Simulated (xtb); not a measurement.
xtb input:

```bash
xtb mol.xyz --gfn 1 --sp --chrg 1 --uhf 0
```
mol.xyz:
```
5

Ta     0.00000000     0.00000000     0.00000000
H      1.25962295    -0.25206826     1.16703599
H     -1.24330471     0.99115504     0.69567699
H     -0.67284907    -1.53082799    -0.46475929
H      0.65653083     0.79174121    -1.39795369
```

Problem. Which total energy does the run end on?

Solution. -3.62185 Eh (GFN1-xTB).

The spin state was set by rule; other spins were not relaxed.
